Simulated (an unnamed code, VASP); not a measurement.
## Cross-check of CaH2S2 between VASP and the unnamed code

Wanted: the spread between two codes on one cell, functional and k mesh. Of the first pair: The structure shown is the start of the unnamed-code relaxation below; VASP solves that cell, so the two are compared at the walk's first step.

Calculated with the unnamed code; plane waves, with VASP 6.6.1 beside it; PBE.

## (1) Set-up

The cell holds 5 atoms: 1 Ca, 2 S and 2 H. Its edges and angles: a = 4.323 Å, b = 4.323 Å, c = 33.654 Å, α = 90.0°, β = 90.0°, γ = 59.2°. Vacuum lies along c. The height across the vacuum is the one that the program set for its solve, not the one typed.

## (2) the unnamed code: relaxation, PBE

The unnamed code runs on its default PAW (the set named soft_2) files.

The two programs are compared at the cell with which this relaxation starts, whose forces are those of its first step.

The input, input.yaml:

```yaml
crystal:
  lattice:
    - [4.32261163, 0.0, 0.0]
    - [2.21079506, 3.71447931, 0.0]
    - [0.0, 0.0, 20.14121473]
  atoms:
    - { symbol: Ca, position: [0.32933318, 0.33209018, 0.5] }
    - { symbol: S, position: [0.0, 0.0, 0.56762502] }
    - { symbol: S, position: [0.66142336, 0.66142336, 0.43237498] }
    - { symbol: H, position: [0.91172372, 0.08850572, 0.62230956] }
    - { symbol: H, position: [0.57291764, 0.74969964, 0.37769044] }
  periodic: [true, true, false]
kpoints:
  mp_grid: { grid: [7, 7, 1] }
scf:
  occupations: { method: fermi_dirac, width: 0.05 }
hamiltonian:
  xc: pbe
  pseudopotentials: { kind: paw }
output:
  forces: true
  stress: true
relax:
  f_tol: 0.02
  max_steps: 50
  cell: {}
```

Command:

```sh
$ dft run input.yaml --threads 4 --pin off --max-ram 8192MiB --backend cpu --events-out ev --progress --plain --runs-dir out
```

Numbers of over 12 decimals in the logs are rounded to 6 here.

What it wrote:

```text
Warning: crystal.periodic: the lattice vector that does not repeat stood 0.000° off the slab's normal, 20.141 Å along it as the deck builds it. The run solves the slab on a vector along the normal, 33.654 Å long, with every atom where it was (on the deck's vector they left 15.21 Å outside them, and the widest stretch free of ions among them is 1.36 Å). A fractional position that the run reports is one of the run's ce [...]
crystal.periodic: the lattice vector that does not repeat stood 0.000° off the slab's normal, 20.141 Å along it as the deck builds it. The run solves the slab on a vector along the normal, 33.654 Å long, with every atom where it was (on the deck's vector they left 15.21 Å outside them, and the widest stretch free of ions among them is 1.36 Å). A fractional position that the run reports is one of the run's cell, which [...]
Engine: dft, x86_64-unknown-linux-gnu
Pseudopotentials: kind: paw
Pseudopotential: Ca, paw, valence charge 10, recommended cutoff 420 eV (normal), Ca.paw
Pseudopotential: S, paw, valence charge 6, recommended cutoff 420 eV (normal), S.paw
Pseudopotential: H, paw, valence charge 1, recommended cutoff 420 eV (normal), H.paw
Functional definition: PBE
  parameter kappa = 0.804
  parameter beta = 0.066725
  exchange = pbe_x(kappa = kappa, mu = beta*pi^2/3)
  correlation = pbe_c(beta = beta)
Crystal: 5 atoms, lattice volume = 540.355 Å³
Basis set: ecut = 420 eV, 10555 PW (Γ), exchange–correlation on 60×60×450 points (8 copies of the dense FFT grid, shifted against one another)
Bands: 17, of which v1, the nominal top of the filled ones, is band 12 counted from 1 (11 counted from 0)
Symmetry: 2 space group operations
Space group: C2 (ITA 5), of the structure as read, at distance tolerance 8.1e-5 Å
k-points: 16 of 49 (time reversal used)
Non-local potential: Ca, projectors of the file, l = 0: 3, l = 1: 2, l = 2: 2
Non-local potential: S, projectors of the file, l = 0: 2, l = 1: 2, l = 2: 2
Non-local potential: H, projectors of the file, l = 0: 2, l = 1: 1
PAW form: soft (Blöchl's): semilocal exchange-correlation on the pseudo side does not see the compensation charge
PAW one-centre angular grid: Ca, 110 points (default); XC on 64 Gauss nodes
PAW one-centre angular grid: S, 110 points (default); XC on 64 Gauss nodes
PAW one-centre angular grid: H, 110 points (default); XC on 64 Gauss nodes
Initial density: superposition of atomic densities (neutral atoms: chi_scale 0, normalization atom), corrected by the library's trained network
Initial wavefunctions: pseudopotential atomic-orbital guess
[...]
preconditioner: auto → none  [insulator: Δε(μ)=3.738 eV  Ē_g=9.504 eV  σ=0.050 eV  W_gap=1.00  n_scr=16 (ndim 8)  ℏωp=6.3 eV  f_vac=0.788  D(μ)=0.00/eV (n_scr^D=0)  ε∞_Penn≈1.4]
SCF iter   2: F=—  HF=-3657.246629 eV  |F-HF|=—  |Δ(HF+E_count)|=   2.44e-4  Δρ=3.60e-4  dr2=4.00e-4  ethr=8.68e-6  ⟨swp⟩=2.4  Hψ=383  notcnv=0
SCF iter   3: F=—  HF=-3657.246580 eV  |F-HF|=—  |Δ(HF+E_count)|=   4.99e-5  Δρ=1.35e-4  dr2=2.32e-4  ethr=1.67e-6  ⟨swp⟩=2.7  Hψ=449  notcnv=0
SCF iter   4: F=—  HF=-3657.246529 eV  |F-HF|=—  |Δ(HF+E_count)|=   5.03e-5  Δρ=2.70e-5  dr2=4.28e-6  ethr=9.65e-7  ⟨swp⟩=2.0  Hψ=368  notcnv=0
SCF iter   5: F=-3657.246530 eV  HF=-3657.246530 eV  |F-HF|=1.99e-7  |Δ(HF+E_count)|=   6.62e-7  Δρ=8.75e-6  dr2=3.17e-7  ethr=2.08e-9  ⟨swp⟩=4.0  Hψ=1270  notcnv=0
SCF 6 converged in 5 iterations: F = -3657.246530 eV  dr2 = 3.17e-7
relax step   6: F+E_penalty+E_count = -3657.24653008 eV  Δ(F+E_penalty+E_count) = -5.706e-3 eV  max|allowed force component| = 1.333e-1 eV/Å  Δτ_max = 0.0214 Å  P = +0.457 N/m  Ω = 552.832 Å³  energy of the carried Pulay correction = -9.177e-4 eV  fix = [c, alpha, beta]  reactions: c +0.000 N/m; alpha -0.000, beta -0.000 N/m/rad  (5 SCF iters, dr2 threshold 5.00e-7 eV, accepted)
[...]
relax step   7: F+E_penalty+E_count = -3657.25351106 eV  Δ(F+E_penalty+E_count) = -6.981e-3 eV  max|allowed force component| = 7.750e-3 eV/Å  Δτ_max = 0.0305 Å  P = +0.081 N/m  Ω = 564.559 Å³  energy of the carried Pulay correction = -1.761e-3 eV  fix = [c, alpha, beta]  reactions: c +0.000 N/m; alpha +0.000, beta +0.000 N/m/rad  (6 SCF iters, dr2 threshold 5.00e-7 eV, accepted)
[...]
relax step   8: F+E_penalty+E_count = -3657.25377647 eV  Δ(F+E_penalty+E_count) = -2.654e-4 eV  max|allowed force component| = 1.101e-3 eV/Å  Δτ_max = 0.0074 Å  P = +0.016 N/m  Ω = 566.858 Å³  energy of the carried Pulay correction = -1.925e-3 eV  fix = [c, alpha, beta]  reactions: c +0.000 N/m; alpha +0.000, beta +0.000 N/m/rad  (6 SCF iters, dr2 threshold 1.75e-8 eV, accepted)
[...]
relax step   9: F+E_penalty+E_count = -3657.25543303 eV  Δ(F+E_penalty+E_count) = -1.657e-3 eV  max|allowed force component| = 1.340e-3 eV/Å  Δτ_max = 0.0000 Å  P = +0.016 N/m  Ω = 566.858 Å³  fix = [c, alpha, beta]  reactions: c +0.000 N/m; alpha +0.000, beta +0.000 N/m/rad  stress off target by 4.35e-2 N/m on what of the cell is left free  SCF on the basis re-selected at this cell (its energy is not comparable with the rows above)  (6 SCF iters)
basis re-selected at this cell: Δ(F+E_penalty+E_count) = -1.657e-3 eV, ΔP = -0.000 N/m vs the last step (what re-selecting the basis moved, of the pressure what is left beyond the Pulay correction that the steps carried, after the strain that the cell walked since its last selection, with what the two solves' SCF thresholds leave and, on support functions, any second-order correction that the steps lacked; it is no m [...]
SCF converged after 6 iterations
Free energy (F): -3657.255433 eV
Harris-Foulkes:  -3657.255433 eV  (|F-HF|=3.23e-9)
Internal energy: -3657.255433 eV  (E = F + TS)
E sigma→0 (E₀):  -3657.255433 eV
Fermi energy:    -3.261675 eV
--- Per-component energies (eV) ---
  E_band       = -395.343820
  E_kinetic    = 518.427863
  E_local      = -22622.202931  (includes V_loc(G=0)·N_el)
  E_nonlocal   = 123.250342
  E_hartree    = 11015.119121
  E_xc         = -349.637527
  E_vxc        = -369.306374  (∫ρ·V_xc dr)
  E_paw        = -2060.090483  (= ΣΔE_a)
  E_vpaw       = -75.748536  (= ΣTr[D̂ρ^β])
  E_aug_tail   = -0.002372  (compensation charges beyond the density's cutoff)
  E_ewald      = 9717.880554
  E_smearing   = -0.000000  (= −TS)
  E_closure    = 0.000000  (closes the sum)
  Σ components = -3657.255433   (vs F -3657.255433, Δ=0.00e0)
--- Forces (eV/Å), atoms counted from 1 ---
  atom   1  Ca    -0.00011644     0.00020481    -0.00000000
  atom   2  S     -0.00112827    -0.00052965     0.00101601
  atom   3  S      0.00103219     0.00069865    -0.00101601
  atom   4  H     -0.00013045    -0.00032151    -0.00133998
  atom   5  H      0.00034300    -0.00005234     0.00133998
  max |Σ_I F_I| component: 4.34e-8 eV/Å
--- 2D stress c σ (N/m, compression-positive) ---
        0.001180      -0.024076      -0.000000
       -0.024076       0.029840       0.000000
       -0.000000       0.000000      -0.000000
  P = ½ c Tr σ = 0.0155 N/m
--- Relaxed structure (8 steps of the walk, 8 accepted, 1 SCFs on fresh bases) ---
  F+E_penalty+E_count = -3657.25543303 eV   max|allowed force component| = 1.340e-3 eV/Å   (the final SCF, on the basis selected at the relaxed cell)
  cell:  # Å, volume = 566.8582 Å³
    - [4.418526, -0.014885, 0]
    - [2.247060, 3.804512, 0]
    - [0, 0, 33.653852]
  atoms:
    - { symbol: Ca, position: [0.295174, 0.366249, 0.299241] }
    - { symbol: S, position: [-0.037040, 0.034085, 0.338240] }
    - { symbol: S, position: [0.627339, 0.698464, 0.260242] }
    - { symbol: H, position: [0.961255, 0.032753, 0.378334] }
    - { symbol: H, position: [0.628671, 0.700169, 0.220148] }
```

The job ended after 23 s (4 threads of Intel Xeon Platinum 8375C at 2.90GHz (Ice Lake), shared host; peak memory 0.81 GiB).

## (3) VASP: single point, PBE, start cell, pair 1

The same cell, functional, mesh and smearing now go to VASP, with its own data sets.

Lines of VASP's logs that name or quote its potential files are left out.

The input, INCAR:

```
SYSTEM = CaH2S2
PREC = Accurate
ENCUT = 400
EDIFF = 1E-06
NELM = 120
ISMEAR = -1
SIGMA = 0.05
LREAL = .FALSE.
ALGO = Normal
GGA = PE
NBANDS = 18
LORBIT = 11
LWAVE = .FALSE.
LCHARG = .FALSE.
ISIF = 2
LDIPOL = .TRUE.
IDIPOL = 3
DIPOL = 0.5 0.5 0.299
LVHAR = .TRUE.
LASPH = .TRUE.
GGA_COMPAT = .FALSE.
EFERMI = MIDGAP
NELMDL = -8
KPAR = 2
```

The input, POSCAR:

```
CaH2S2
1.0
    4.3226120000      0.0000000000      0.0000000000
    2.2107950000      3.7144790000      0.0000000000
    0.0000000000      0.0000000000     33.6538520000
Ca S H
1 2 2
Direct
    0.3293332111      0.3320901801      0.2992408417
    0.0000000000      0.0000000000      0.3397131776
    0.6614233825      0.6614233113      0.2587685059
    0.9117236943      0.0885058174      0.3724408724
    0.5729176081      0.7496997560      0.2260408110
```

The input, KPOINTS:

```
Automatic mesh
0
Gamma
7 7 1
0 0 0
```

The projector-augmented-wave data sets are Ca_sv, S and H (PBE family, release 64).

Command:

```sh
$ mpirun -np 2 vasp_std
```

What it wrote:

```text
[banner, memory and clock lines left out]
running    2 mpi-ranks, on    1 nodes
 distrk:  each k-point on    1 cores,    2 groups
 distr:  one band on    1 cores,    1 groups

 POSCAR found type information on POSCAR CaS H
 POSCAR found :  3 types and       5 ions
 LDA part: xc-table for (Slater+PW92), standard interpolation
 POSCAR, INCAR and KPOINTS ok, starting setup
 FFT: planning ... GRIDC
 FFT: planning ... GRID_SOFT
 FFT: planning ... GRID
 WAVECAR not read
 entering main loop
       N       E                     dE             d eps       ncg     rms          rms(c)
DAV:   1     0.131676895613E+03    0.13168E+03   -0.85857E+03   768   0.741E+02
DAV:   2    -0.196229742638E+00   -0.13187E+03   -0.13024E+03   754   0.182E+02
DAV:   3    -0.202898198882E+02   -0.20094E+02   -0.20058E+02   806   0.633E+01
DAV:   4    -0.216462801327E+02   -0.13565E+01   -0.13549E+01  1006   0.142E+01
DAV:   5    -0.216646752161E+02   -0.18395E-01   -0.18389E-01   896   0.188E+00
DAV:   6    -0.216652332209E+02   -0.55800E-03   -0.55796E-03   984   0.284E-01
DAV:   7    -0.216652441847E+02   -0.10964E-04   -0.10964E-04   976   0.386E-02
DAV:   8    -0.216652446463E+02   -0.46160E-06   -0.46149E-06   968   0.676E-03    0.133E+01
DAV:   9    -0.206084905311E+02    0.10568E+01   -0.16928E+00   714   0.543E+00    0.880E+00
DAV:  10    -0.202847831941E+02    0.32371E+00   -0.14530E+00   854   0.560E+00    0.213E+00
DAV:  11    -0.202424540212E+02    0.42329E-01   -0.20303E-01   872   0.206E+00    0.736E-01
DAV:  12    -0.202393622220E+02    0.30918E-02   -0.71405E-03   912   0.576E-01    0.404E-01
DAV:  13    -0.202384900566E+02    0.87217E-03   -0.20894E-03   912   0.295E-01    0.304E-01
DAV:  14    -0.202334129200E+02    0.50771E-02   -0.43714E-03   896   0.273E-01    0.740E-02
[...]
DAV:  20    -0.202371164723E+02   -0.18021E-03   -0.60462E-06   892   0.106E-02    0.512E-03
DAV:  21    -0.202374528573E+02   -0.33639E-03   -0.29022E-05   744   0.201E-02    0.480E-03
DAV:  22    -0.202375145996E+02   -0.61742E-04   -0.28006E-06   804   0.672E-03    0.153E-03
DAV:  23    -0.202375666679E+02   -0.52068E-04   -0.27192E-06   676   0.565E-03    0.171E-03
DAV:  24    -0.202375763301E+02   -0.96622E-05   -0.21849E-07   678   0.215E-03    0.264E-04
DAV:  25    -0.202375804975E+02   -0.41674E-05   -0.68001E-08   630   0.106E-03    0.280E-04
DAV:  26    -0.202375820583E+02   -0.15608E-05   -0.16838E-08   654   0.591E-04    0.159E-04
DAV:  27    -0.202375824703E+02   -0.41196E-06   -0.29889E-09   694   0.253E-04
   1 F= -.20237582E+02 E0= -.20237582E+02  d E =-.105635E-17
```

(Continued in part 2 of 2.)

[Lines on the potential files, build, host, timing and source positions are cut from VASP's logs without a mark.]

[Logs are printed without paths, hosts, clocks, repeated set-up lines and the standing remarks that a program may print on its own settings, such as how far it seeks lower states.]

[Hosts, paths, dates, database ids (printed as entryN), source tags and the programs' standing remarks are cut or masked in the printed files.]

[VASP runs that did not converge can be left out without a line of their own.]
